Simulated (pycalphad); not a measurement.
CALPHAD calculation (pycalphad, COST 507 light-alloy database (1999)), 1 atm. The database dates from 1999; later assessments differ in places, in temperatures and in the compounds included. Not assessed as a whole: an extrapolation from subsystems, which can miss ternary compounds. Kinetics are ignored, which matters at the lower temperatures.

### Question
How does the equilibrium phase assembly of Al-15.1Cu-12.57Zn (wt.%) change on cooling from 1100 K to 380 K?

### Answer
```csv
T (K),phases above,phases below
866.7,liquid,fcc + liquid
795.8,fcc + liquid,bcc + fcc + liquid
789.6,bcc + fcc + liquid,ALCU_THETA + bcc + fcc
441 ± 1,ALCU_THETA + bcc + fcc,ALCU_THETA + fcc + hcp (Zn)
```
Changes were sought between steps of 40 K, so a narrower field can be missed.

Database names, with the compositions (at.%) that they take in these runs: ALCU_THETA: Al 67 Cu 32.
